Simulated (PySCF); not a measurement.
Gas-phase reaction: SnH2 + HF = SnH3F

Energies from PySCF (xtb for GFN2), thermal terms from the rigid-rotor harmonic-oscillator model, ideal gas at 1 bar. † marks an energy on the PBE0/def2-TZVP geometry and frequencies; other levels use their own. CCSD(T) freezes the core. All species are closed-shell singlets. B3LYP is the form with VWN-RPA correlation. Sn: scalar-relativistic def2 core potential, no spin-orbit coupling. SnH2, SnH3F: computed as isolated molecules; such fragments, hydroxides, amides, oligomers or adducts are transient or little studied in the gas. CCSD(T) isn't extrapolated to the basis-set limit; its ΔH°(298 K) is -124.3 kJ in def2-SVP and -125.7 kJ in def2-TZVPP. The harmonic model lacks anharmonicity and excited electronic states, which grow with temperature; levels with a mode under 35 cm⁻¹ are left out.

```tsv
level	ΔE electronic, kJ	ΔH°(298 K), kJ	ΔS°(298 K), J/K	ΔG°(600 K), kJ
B3LYP/def2-TZVP†	-120	-119	-139	-36
CCSD(T)/def2-SVP†	-125	-124	-139	-41
CCSD(T)/def2-TZVPP†	-127	-126	-139	-42
GFN2-xTB	-42	-42	-134	38
PBE/def2-TZVP†	-128	-127	-139	-43
PBE0/def2-QZVP†	-129	-128	-139	-45
PBE0/def2-SVP†	-129	-128	-139	-45
PBE0/def2-TZVP	-132	-131	-139	-48
LDA/def2-TZVP†	-155	-154	-139	-71
ωB97X-V/def2-TZVP†	-151	-150	-139	-67
```
ΔH° is lowest at LDA/def2-TZVP† and highest at GFN2-xTB. No reference value is set beside these.
